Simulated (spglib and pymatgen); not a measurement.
# NdPIr: one structure

This cell was written in a non-standard basis with a shifted origin.

```yaml
crystal:
  lattice:
    - [0.00000, 4.11060, 0.00000]
    - [2.05530, -2.05530, 7.08114]
    - [6.16590, -2.05530, -7.08114]
  atoms:
    - { symbol: Ir, position: [0.87185, 0.20900, 0.96993] }
    - { symbol: Ir, position: [0.24685, 0.83400, 0.09493] }
    - { symbol: Ir, position: [0.37185, 0.70900, 0.46993] }
    - { symbol: Ir, position: [0.74685, 0.33400, 0.59493] }
    - { symbol: Nd, position: [0.57746, 0.32584, 0.26431] }
    - { symbol: Nd, position: [0.95246, 0.95084, 0.38931] }
    - { symbol: Nd, position: [0.45246, 0.45084, 0.88931] }
    - { symbol: Nd, position: [0.07746, 0.82584, 0.76431] }
    - { symbol: P, position: [0.28797, 0.45737, 0.55380] }
    - { symbol: P, position: [0.66297, 0.08237, 0.67880] }
    - { symbol: P, position: [0.78797, 0.95737, 0.05380] }
    - { symbol: P, position: [0.16297, 0.58237, 0.17880] }
```

Question: Reduce this cell to its standard setting and name the space group.

Answer: Tetragonal, point group 4mm, Pearson symbol tI12; the primitive cell holds 6 atoms. Sites, in one of the equivalent choices of origin:

Space group I4₁md (No. 109); a = 4.1106 Å, b = 4.1106 Å, c = 14.1623 Å, α = 90.00°, β = 90.00°, γ = 90.00°

| atom | site | symmetry | x | y | z |
|---|---|---|---|---|---|
| Nd | 4a | 2mm. | 0.0000 | 0.0000 | 0.2492 |
| P | 4a | 2mm. | 0.0000 | 0.0000 | 0.6702 |
| Ir | 4a | 2mm. | 0.0000 | 0.0000 | 0.8379 |

Coordinates from mp-12922 of the Materials Project (computed, not measured). By spglib and pymatgen, symprec 0.01 Å.
